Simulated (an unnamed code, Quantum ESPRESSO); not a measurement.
# 1T-HgClI, 1 layer: response to a perpendicular field, part 2 of 5

Wanted: polarisability and gap of 1T-HgClI, 1 layer against a perpendicular field.

Quantum ESPRESSO 7.5; plane-wave DFT, PBE, PseudoDojo norm-conserving pseudopotentials; geometry and cross-check by the unnamed code with PAW datasets.

So far: Starting point; Geometry from the unnamed code.

### Step 3. Self-consistent run: no field

The zero-field run is the reference. tefield and dipfield are on already, so that all runs share k-points and boundary.

Level of this step: plane-wave DFT, PBE, PseudoDojo norm-conserving pseudopotentials (Quantum ESPRESSO 7.5).

File f0.in:

```
&control
  prefix = 'f0'
  outdir = './out'
  pseudo_dir = './pseudo'
  calculation = 'scf'
  tprnfor = .true.
  tefield = .true.
  dipfield = .true.
/
&system
  ibrav = 0
  nat = 3
  ntyp = 3
  ecutwfc = 62
  ecutrho = 248
  occupations = 'smearing'
  smearing = 'fd'
  degauss = 0.004
  edir = 3
  emaxpos = 0.97
  eopreg = 0.04
  eamp = 0.0
/
&electrons
  conv_thr = 1e-09
  mixing_beta = 0.4
  electron_maxstep = 120
  mixing_mode = 'plain'
/
ATOMIC_SPECIES
  I   126.9045  I.dojo-sr-pbe-0.4.1-standard.upf
  Hg  200.5920  Hg.dojo-sr-pbe-0.4.1-standard.upf
  Cl  35.4500  Cl.dojo-sr-pbe-0.4.1-standard.upf
CELL_PARAMETERS angstrom
  4.20710506402991 0.00000000000000 -0.00000000000000
  -2.10355253201495 3.64345986184006 -0.00000000000000
  -0.00000000000000 -0.00000000000000 19.90561011980000
ATOMIC_POSITIONS crystal
  I   0.666666666667 0.333333333333 0.422543808421
  Hg  0.000000000000 0.000000000000 0.512047240533
  Cl  0.333333333333 0.666666666667 0.581267571946
K_POINTS automatic
  12 12 1 0 0 0
```

Started as:

```bash
OMP_NUM_THREADS=1 mpirun -n 4 pw.x -nk 4 -in f0.in > f0.out
```

The program printed:

```text
Program PWSCF v.7.5 starts
[citation notice left out]

     Parallel version (MPI & OpenMP), running on       4 processor cores
     Number of MPI processes:                 4
     Threads/MPI process:                     1

     MPI processes distributed on     1 nodes
[...]
Current dimensions of program PWSCF are:
     Max number of different atomic species (ntypx) = 10
     Max number of k-points (npk) =  40000
     Max angular momentum in pseudopotentials (lmaxx) =  4
     Presently no symmetry can be used with electric field

     K-points division:     npool     =       4
     Subspace diagonalization in iterative solution of the eigenvalue problem:
     a serial algorithm will be used

     G-vector sticks info
     --------------------
     sticks:   dense  smooth     PW     G-vecs:    dense   smooth      PW
     Sum        1069    1069    313               135789   135789   22507

     Using Slab Decomposition

     bravais-lattice index     =            0
     lattice parameter (alat)  =       7.9503  a.u.
     unit-cell volume          =    2059.0621 (a.u.)^3
     number of atoms/cell      =            3
     number of atomic types    =            3
     number of electrons       =        34.00
     number of Kohn-Sham states=           21
     kinetic-energy cutoff     =      62.0000  Ry
     charge density cutoff     =     248.0000  Ry
     scf convergence threshold =      1.0E-09
     mixing beta               =       0.4000
     number of iterations used =            8  plain     mixing
     Exchange-correlation= PBE
                           (   1   4   3   4   0   0   0)

     celldm(1)=   7.950276  celldm(2)=   0.000000  celldm(3)=   0.000000
     celldm(4)=   0.000000  celldm(5)=   0.000000  celldm(6)=   0.000000

     crystal axes: (cart. coord. in units of alat)
               a(1) = (   1.000000   0.000000  -0.000000 )
               a(2) = (  -0.500000   0.866025  -0.000000 )
               a(3) = (  -0.000000  -0.000000   4.731427 )

     reciprocal axes: (cart. coord. in units 2 pi/alat)
               b(1) = (  1.000000  0.577350  0.000000 )
               b(2) = (  0.000000  1.154701  0.000000 )
               b(3) = (  0.000000  0.000000  0.211353 )

     PseudoPot. # 1 for I  read from file:
     ./pseudo/I.dojo-sr-pbe-0.4.1-standard.upf
     Pseudo is Norm-conserving + core correction, Zval =  7.0
     Generated using ONCVPSP code by D. R. Hamann
     Using radial grid of 1196 points,  6 beta functions with:
                l(1) =   0
                l(2) =   0
                l(3) =   1
                l(4) =   1
                l(5) =   2
                l(6) =   2

     PseudoPot. # 2 for Hg read from file:
     ./pseudo/Hg.dojo-sr-pbe-0.4.1-standard.upf
     Pseudo is Norm-conserving + core correction, Zval = 20.0
     Generated using ONCVPSP code by D. R. Hamann
     Using radial grid of 1262 points,  7 beta functions with:
                l(1) =   0
                l(2) =   0
                l(3) =   1
                l(4) =   1
                l(5) =   2
                l(6) =   2
                l(7) =   3

     PseudoPot. # 3 for Cl read from file:
     ./pseudo/Cl.dojo-sr-pbe-0.4.1-standard.upf
     Pseudo is Norm-conserving + core correction, Zval =  7.0
     Generated using ONCVPSP code by D. R. Hamann
     Using radial grid of 1028 points,  6 beta functions with:
                l(1) =   0
                l(2) =   0
                l(3) =   1
                l(4) =   1
                l(5) =   2
                l(6) =   2

     atomic species   valence    mass     pseudopotential
     I                 7.00   126.90450     I ( 1.00)
     Hg               20.00   200.59200     Hg( 1.00)
     Cl                7.00    35.45000     Cl( 1.00)

     No symmetry found

   Cartesian axes

     site n.     atom                  positions (alat units)
         1        I      tau(   1) = (   0.5000000   0.2886751   1.9992351  )
         2        Hg     tau(   2) = (   0.0000000   0.0000000   2.4227141  )
         3        Cl     tau(   3) = (  -0.0000000   0.5773503   2.7502250  )

     number of k points=    74  Fermi-Dirac smearing, width (Ry)=  0.0040
                       cart. coord. in units 2pi/alat
        k(    1) = (   0.0000000   0.0000000   0.0000000), wk =   0.0138889
        k(    2) = (   0.0000000   0.0962250   0.0000000), wk =   0.0277778
        k(    3) = (   0.0000000   0.1924501   0.0000000), wk =   0.0277778
        k(    4) = (   0.0000000   0.2886751   0.0000000), wk =   0.0277778
        k(    5) = (   0.0000000   0.3849002   0.0000000), wk =   0.0277778
        k(    6) = (   0.0000000   0.4811252   0.0000000), wk =   0.0277778
        k(    7) = (   0.0000000  -0.5773503   0.0000000), wk =   0.0138889
        k(    8) = (   0.0833333   0.0481125   0.0000000), wk =   0.0277778
        k(    9) = (   0.0833333   0.1443376   0.0000000), wk =   0.0277778
        k(   10) = (   0.0833333   0.2405626   0.0000000), wk =   0.0277778
[...]
k(   74) = (  -0.5000000  -0.8660254   0.0000000), wk =   0.0138889

     Dense  grid:   135789 G-vectors     FFT dimensions: (  40,  40, 192)

     Initial potential from superposition of free atoms

     starting charge      33.9998, renormalised to      34.0000

     negative rho (up, down):  9.574E-05 0.000E+00

     Adding external electric field

     Computed dipole along edir(3) :
        Dipole               -0.0002 Ry au,         -0.0006 Debye
        Dipole field         -0.0000 Ry au,

        Potential amp.        0.0001 Ry
        Total length         36.1115 bohr

     Starting wfcs are   18 randomized atomic wfcs +    3 random wfcs

     Self-consistent Calculation

     iteration #  1     ecut=    62.00 Ry     beta= 0.40
     Davidson diagonalization with overlap
     ethr =  1.00E-02,  avg # of iterations =  6.0

     Threshold (ethr) on eigenvalues was too large:
     Diagonalizing with lowered threshold

     Davidson diagonalization with overlap
     ethr =  4.28E-04,  avg # of iterations =  2.8

     negative rho (up, down):  5.265E-05 0.000E+00

     Adding external electric field

     Computed dipole along edir(3) :
        Dipole               -0.1587 Ry au,         -0.4035 Debye
        Dipole field         -0.0010 Ry au,

        Potential amp.        0.0700 Ry
        Total length         36.1115 bohr

     total energy              =    -391.95914792 Ry
     estimated scf accuracy    <       0.14456227 Ry

     iteration #  2     ecut=    62.00 Ry     beta= 0.40
[...]
negative rho (up, down):  3.363E-05 0.000E+00

[...]
Dipole               -0.0477 Ry au,         -0.1213 Debye
[...]
total energy              =    -391.99127433 Ry
     estimated scf accuracy    <       0.01772811 Ry

     iteration #  3     ecut=    62.00 Ry     beta= 0.40
[...]
negative rho (up, down):  2.358E-05 0.000E+00

[...]
Dipole               -0.1608 Ry au,         -0.4088 Debye
[...]
total energy              =    -391.99255222 Ry
     estimated scf accuracy    <       0.00843027 Ry

     iteration #  4     ecut=    62.00 Ry     beta= 0.40
[...]
negative rho (up, down):  7.328E-06 0.000E+00

[...]
Dipole               -0.1329 Ry au,         -0.3379 Debye
[...]
total energy              =    -391.99381475 Ry
     estimated scf accuracy    <       0.00306676 Ry

     iteration #  5     ecut=    62.00 Ry     beta= 0.40
[...]
negative rho (up, down):  1.690E-06 0.000E+00

[...]
Dipole               -0.1314 Ry au,         -0.3341 Debye
[...]
total energy              =    -391.99408736 Ry
     estimated scf accuracy    <       0.00012852 Ry

     iteration #  6     ecut=    62.00 Ry     beta= 0.40
[...]
negative rho (up, down):  1.484E-07 0.000E+00

[...]
Dipole               -0.1335 Ry au,         -0.3393 Debye
[...]
total energy              =    -391.99409933 Ry
     estimated scf accuracy    <       0.00001547 Ry

     iteration #  7     ecut=    62.00 Ry     beta= 0.40
[...]
negative rho (up, down):  1.360E-08 0.000E+00

[...]
Dipole               -0.1322 Ry au,         -0.3361 Debye
[...]
total energy              =    -391.99410118 Ry
     estimated scf accuracy    <       0.00000099 Ry

     iteration #  8     ecut=    62.00 Ry     beta= 0.40
[...]
Dipole               -0.1319 Ry au,         -0.3354 Debye
[...]
total energy              =    -391.99410134 Ry
     estimated scf accuracy    <       0.00000008 Ry

     iteration #  9     ecut=    62.00 Ry     beta= 0.40
[...]
Dipole               -0.1321 Ry au,         -0.3358 Debye
[...]
total energy              =    -391.99410136 Ry
     estimated scf accuracy    <          8.4E-09 Ry

     iteration # 10     ecut=    62.00 Ry     beta= 0.40
[...]
Dipole               -0.1321 Ry au,         -0.3357 Debye
[...]
total energy              =    -391.99410136 Ry
     estimated scf accuracy    <          4.1E-09 Ry

     iteration # 11     ecut=    62.00 Ry     beta= 0.40
[...]
Dipole               -0.1321 Ry au,         -0.3356 Debye
[...]
End of self-consistent calculation

          k = 0.0000 0.0000 0.0000 ( 16859 PWs)   bands (ev):

  -116.7470 -65.0849 -65.0848 -65.0848 -17.0135 -14.8241  -8.9266  -8.9266
    -8.7215  -8.4531  -8.4531  -6.5760  -4.4042  -4.4042  -4.2569  -2.9325
    -2.9325  -1.3517   1.7558   2.7991   3.5896

          k = 0.0000 0.0962 0.0000 ( 16893 PWs)   bands (ev):

  -116.7470 -65.0849 -65.0848 -65.0848 -17.0024 -14.8030  -8.9133  -8.9118
    -8.6998  -8.4608  -8.4547  -6.6091  -4.5204  -4.4372  -4.2288  -3.1804
    -2.9699  -1.1998   2.0009   2.8029   3.5570

          k = 0.0000 0.1925 0.0000 ( 16931 PWs)   bands (ev):

  -116.7470 -65.0849 -65.0849 -65.0848 -16.9726 -14.7427  -8.8802  -8.8664
    -8.6433  -8.4827  -8.4540  -6.7108  -4.7918  -4.5346  -4.1735  -3.6794
    -3.0591  -0.9424   2.3408   2.8656   3.6006

          k = 0.0000 0.2887 0.0000 ( 16945 PWs)   bands (ev):

  -116.7470 -65.0850 -65.0849 -65.0848 -16.9324 -14.6543  -8.8455  -8.7964
    -8.5794  -8.5055  -8.4374  -6.8669  -5.1234  -4.6834  -4.3600  -3.8763
    -3.1551  -0.8511   2.2948   3.2628   3.9794

          k = 0.0000 0.3849 0.0000 ( 16963 PWs)   bands (ev):

  -116.7470 -65.0851 -65.0849 -65.0849 -16.8931 -14.5576  -8.8259  -8.7410
    -8.5744  -8.4556  -8.3985  -7.0210  -5.5048  -4.8482  -4.6477  -3.7560
    -3.2276  -0.9852   2.3308   3.5523   4.3261

          k = 0.0000 0.4811 0.0000 ( 17004 PWs)   bands (ev):

  -116.7470 -65.0852 -65.0849 -65.0849 -16.8648 -14.4809  -8.8214  -8.7549
    -8.5625  -8.3722  -8.3551  -7.1167  -5.8410  -4.9778  -4.7781  -3.6321
    -3.2693  -1.1808   2.3714   3.7498   4.6340

[...]
the Fermi energy is    -2.1173 ev

!    total energy              =    -391.99410136 Ry
     estimated scf accuracy    <          6.7E-11 Ry
     smearing contrib. (-TS)   =      -0.00000000 Ry
     internal energy E=F+TS    =    -391.99410136 Ry

     The total energy is F=E-TS. E is the sum of the following terms:
     one-electron contribution =   -1277.64101786 Ry
     hartree contribution      =     635.61408323 Ry
     xc contribution           =     -72.06036429 Ry
     ewald contribution        =     322.09309113 Ry
     electric field correction =       0.00010643 Ry

     convergence has been achieved in  11 iterations

     Forces acting on atoms (cartesian axes, Ry/au):

     atom    1 type  1   force =     0.00000002   -0.00000004   -0.00008216
     atom    2 type  2   force =     0.00000004    0.00000001    0.00034853
     atom    3 type  3   force =    -0.00000006    0.00000003   -0.00026637

     Total force =     0.000446     Total SCF correction =     0.000039

[...]
=------------------------------------------------------------------------------=
   JOB DONE.
=------------------------------------------------------------------------------=
[key lines of the parts left out:]
Dipole field         -0.0008 Ry au,
```

Read from the output:

| Item | Value |
| --- | --- |
| free energy | -5333.3514 eV |
| Fermi energy | -2.117 eV |
| dipole along the normal | -0.06987 e·Å |
| valence top, on the run's zero | -2.932 eV |
| conduction bottom, on the run's zero | -1.352 eV |
| gap by band count | 1.581 eV |

The run needed 11 iterations to bring the estimated error under 1e-09 Ry; the largest force on any atom, held or free, is 0.01 eV/Å.

### Step 4. Potential by pp.x

plot_num = 11 writes the bare and Hartree potential. It leaves out exchange and correlation, which fade slowly, so it flattens close to the surface.

File f0.pot.in:

```
&inputpp
  prefix = 'f0'
  outdir = './out'
  filplot = 'f0.pot.dat'
  plot_num = 11
/
```

Started as:

```bash
OMP_NUM_THREADS=1 mpirun -n 4 pp.x -in f0.pot.in > f0.pot.out
```

Read from the output:

| Property | Result |
| --- | --- |
| slope of the potential above | 6.87e-6 eV/Å |
| upper vacuum line continued to the top atoms, over the valence top | 6.886 eV |
| slope of the potential below | -2.14e-5 eV/Å |
| lower vacuum line continued to the bottom atoms, over the valence top | 6.061 eV |
| vacuum level at the upper face over the valence top of the mesh | 6.886 eV |
| vacuum level at the lower face over the valence top of the mesh | 6.061 eV |

The vacuum is flat to 0.1 meV/Å, so its level is well defined. Inside the slab the curve depends on the local part of the pseudopotentials; only the vacuum level has a meaning of its own.

(Part 2 of 5 ends here.)

[Logs are printed without paths, hosts, clocks, repeated set-up lines and the standing remarks that a program may print on its own settings, such as how far it seeks lower states.]

[Hosts, paths, dates, database ids (printed as entryN), source tags and the programs' standing remarks are cut or masked in the printed files.]

[Maps of the electrostatic potential energy from the unnamed code leave out the sawtooth potential of an applied field or a dipole correction, so their vacuum need not be flat; planar profiles and work functions include it.]
